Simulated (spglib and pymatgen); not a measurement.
Space group Cmcm (No. 63); a = 4.6186 Å, b = 15.1339 Å, c = 11.7255 Å, α = β = γ = 90.00°

```json
[
 {"atom": "Ca", "site": "4a", "symmetry": "2/m..", "x": "0.0000", "y": "0.0000", "z": "0.0000"},
 {"atom": "In", "site": "4c", "symmetry": "m2m", "x": "0.0000", "y": "0.2483", "z": "0.2500"},
 {"atom": "I", "site": "8f", "symmetry": "m..", "x": "0.0000", "y": "0.6372", "z": "0.0554"},
 {"atom": "I", "site": "4c", "symmetry": "m2m", "x": "0.0000", "y": "0.0800", "z": "0.7500"}
]
```

In the conventional cell, repeated periodically, the In atom at (0.0000, 0.2483, 0.2500) of the first cell is replaced by Sc; no atom relaxes.

**Question.** Give the symmetry of the changed crystal and its independent sites.

**Answer.** Orthorhombic, point group mm2 (order 4, from 8), Pearson symbol oP20. (No energy is implied.) Sites in one of the equivalent settings:

Space group Pmm2 (No. 25); a = 4.619 Å, b = 11.725 Å, c = 15.134 Å, α = β = γ = 90.00°

```tsv
atom	site	symmetry	x	y	z
Ca	2g	m..	0.0000	0.2500	0.0000
In	1c	mm2	0.5000	0.0000	0.7483
Sc	1b	mm2	0.0000	0.5000	0.7517
I	2g	m..	0.0000	0.1946	0.6372
I	2h	m..	0.5000	0.3054	0.8628
I	1a	mm2	0.0000	0.0000	0.9200
I	1d	mm2	0.5000	0.5000	0.5800
Ca	2h	m..	0.5000	0.2500	0.5000
In	1a	mm2	0.0000	0.0000	0.2483
In	1d	mm2	0.5000	0.5000	0.2517
I	2h	m..	0.5000	0.1946	0.1372
I	2g	m..	0.0000	0.3054	0.3628
I	1c	mm2	0.5000	0.0000	0.4200
I	1b	mm2	0.0000	0.5000	0.0800
```

Coordinates from mp-1206105 of the Materials Project (computed, not measured). Analysis: spglib and pymatgen, 0.01 Å.
